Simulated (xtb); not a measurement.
Mg(Me)(SH) (CH₄MgS), SMILES [SH][Mg][CH3]. All values are semi-empirical tight-binding results from xtb (GFN2-xTB unless named), good for trends rather than for accurate numbers. Coordinates come from a GFN2-xTB optimisation. Other conformers were not sampled.

A frequency run showed that this geometry is not a minimum.

For metal compounds this method's bond lengths and energies can be far off.

Computed properties:
* **orbital gap**: 2.34 eV
